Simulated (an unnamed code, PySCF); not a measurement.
Gas-phase reaction in SMILES: CCC[C@H](C)O -> CC[CH][C@H](C)O + H atom (the C-H bond at the site shown breaks; other sites are not compared here)
Geometries: B3LYP-D3(BJ)/def2-TZVP minima from the unnamed code, one conformer each, not searched for the lowest. Frequencies are from the unnamed code or PySCF.
Geometry of the first species:
```xyz
18

C     -2.7078    -0.6533    -0.4154
C     -1.5179     0.0262     0.2558
C     -0.2222    -0.1456    -0.5323
C      0.9870     0.5091     0.1175
C      2.2368     0.4064    -0.7456
O      1.1832    -0.1391     1.3803
H     -2.5390    -1.7282    -0.5173
H     -3.6239    -0.5148     0.1617
H     -2.8814    -0.2510    -1.4169
H     -1.3770    -0.3749     1.2610
H     -1.7252     1.0950     0.3754
H     -0.3435     0.2752    -1.5357
H     -0.0050    -1.2114    -0.6603
H      0.7579     1.5707     0.2909
H      3.0943     0.8693    -0.2502
H      2.0930     0.9136    -1.7019
H      2.4782    -0.6406    -0.9389
H      1.9499     0.2533     1.8107
```
Charge 0, spin multiplicity 1.

Quantity: bond dissociation energy (enthalpy at 298 K, with B3LYP-D3(BJ) rigid-rotor harmonic-oscillator terms), in eV. Correlated levels leave the core frozen unless marked. UHF or UKS for open shells. No spin-orbit coupling. Non-relativistic unless marked X2C. Basis-set limits of correlation are two-point, X^-3; Hartree-Fock from the larger set. The bracket is a focal-point correction in the basis named.

| level | program | bond dissociation energy (eV) |
|---|---|---|
| BLYP-D4/def2-TZVPD | unnamed code + dftd4 | 4.15 |
| r2SCAN-D4/def2-TZVPD | unnamed code + dftd4 | 4.09 |

**Question.** Predict the RI-MP2/CBS(cc-pVTZ,cc-pVQZ)+[CCSD(T)-MP2]/cc-pVTZ result (unnamed code).

**Answer.** 4.41 eV, so r2SCAN-D4/def2-TZVPD differs from it by -0.32 eV.
